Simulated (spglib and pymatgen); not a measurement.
# Tl(BH)6 in Fm-3

```cif
data_H48B48Tl8
_chemical_formula_sum 'Tl8 B48 H48'
_space_group_name_H-M_alt 'Fm-3'
_space_group_IT_number 202
_space_group_name_Hall '-F 2 2 3'
_cell_length_a 10.66284
_cell_length_b 10.66284
_cell_length_c 10.66284
_cell_angle_alpha 90.000
_cell_angle_beta 90.000
_cell_angle_gamma 90.000
loop_
_atom_site_label
_atom_site_type_symbol
_atom_site_symmetry_multiplicity
_atom_site_Wyckoff_symbol
_atom_site_fract_x
_atom_site_fract_y
_atom_site_fract_z
_atom_site_occupancy
Tl1 Tl 8 c 0.25000 0.25000 0.25000 1
B1 B 48 h 0.00000 0.08278 0.13506 1
H1 H 48 h 0.00000 0.13987 0.23205 1
```

Problem. Which tensor components does the point group allow?

Solution. 
| Item | Result |
|---|---|
| Point group | m-3 |
| Centre of inversion | yes |
| Chiral (Sohncke) group | no |
| Spontaneous polarisation | forbidden |
| Dielectric tensor | 1 independent; non-zero ε11, ε22, ε33 |
| Piezoelectric tensor | all zero |
| Elastic tensor | 3 independent; non-zero C11, C12, C13, C22, C23, C33, C44, C55, C66 |

(Cartesian frame: a along x, b in the xy plane; Voigt indices.)

The structure is the DFT-relaxed one (GGA, GGA+U or r2SCAN) of Materials Project entry mp-23691. (spglib and pymatgen; tolerance 0.01 Å.)
